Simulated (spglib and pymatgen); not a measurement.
Space group P2₁/c (No. 14); a = 7.4024 Å, b = 5.2589 Å, c = 10.8532 Å, α = γ = 90.00°, β = 107.95°

```csv
atom,site,symmetry,x,y,z
Na,4e,1,0.6531,0.0665,0.3164
Na,4e,1,0.1520,0.0059,0.3684
V,2b,-1,0.5000,0.5000,0.5000
V,2a,-1,0.0000,0.0000,0.0000
F,4e,1,0.5156,0.2621,0.1250
F,4e,1,0.3807,0.2808,0.3579
F,4e,1,0.2509,0.8493,0.0036
F,4e,1,0.0516,0.8454,0.1687
F,4e,1,0.1099,0.3133,0.0742
```

Q: Expand the sites to the full conventional cell.

A: 32 atoms, in fractional coordinates:

```
atom       x       y       z
----  ------  ------  ------
Na    0.3469  0.5665  0.1836
Na    0.3469  0.9335  0.6836
Na    0.6531  0.0665  0.3164
Na    0.6531  0.4335  0.8164
Na    0.1520  0.0059  0.3684
Na    0.1520  0.4941  0.8684
Na    0.8480  0.5059  0.1316
Na    0.8480  0.9941  0.6316
V     0.5000  0.0000  0.0000
V     0.5000  0.5000  0.5000
V     0.0000  0.0000  0.0000
V     0.0000  0.5000  0.5000
F     0.4844  0.7379  0.8750
F     0.4844  0.7621  0.3750
F     0.5156  0.2379  0.6250
F     0.5156  0.2621  0.1250
F     0.3807  0.2192  0.8579
F     0.3807  0.2808  0.3579
F     0.6193  0.7192  0.6421
F     0.6193  0.7808  0.1421
F     0.2509  0.6507  0.5036
F     0.2509  0.8493  0.0036
F     0.7491  0.1507  0.9964
F     0.7491  0.3493  0.4964
F     0.0516  0.6546  0.6687
F     0.0516  0.8454  0.1687
F     0.9484  0.1546  0.8313
F     0.9484  0.3454  0.3313
F     0.1099  0.1867  0.5742
F     0.1099  0.3133  0.0742
F     0.8901  0.6867  0.9258
F     0.8901  0.8133  0.4258
```

The structure is the DFT-relaxed one (GGA, GGA+U or r2SCAN) of Materials Project entry mp-1120790. By spglib and pymatgen, symprec 0.01 Å.
